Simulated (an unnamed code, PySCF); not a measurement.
This triplet is an excited state, 1.08 eV above the relaxed singlet at the level composite: frozen-core CCSD(T) with HF/cc-pVQZ and the correlation energy extrapolated as X^-3 from cc-pVTZ and cc-pVQZ, plus CCSDT(Q) minus CCSD(T) in cc-pVDZ // B3LYP-D3(BJ)/def2-TZVP (unnamed code).

B3LYP has the VWN-RPA correlation part, as in Gaussian. 

Cartesian coordinates (Å):
```xyz
6

Si     1.1823    -0.2233    -0.1395
Si    -1.1132    -0.4658     0.1049
H      1.9159    -0.4203     1.1361
H      1.6476     1.0398    -0.7767
H     -1.8131     0.6107     0.8596
H     -1.8060    -0.6767    -1.1912
```
Charge 0, spin multiplicity 3.

Give the total energy, highest occupied spin orbital and dipole moment at the level B3LYP-D3(BJ)/def2-TZVP (PySCF).


```
Property                              Value
-----------------------------  ------------
total energy                   -581.3540 Ha
highest occupied spin orbital      -5.99 eV
dipole moment                     0.017 e·Å
```
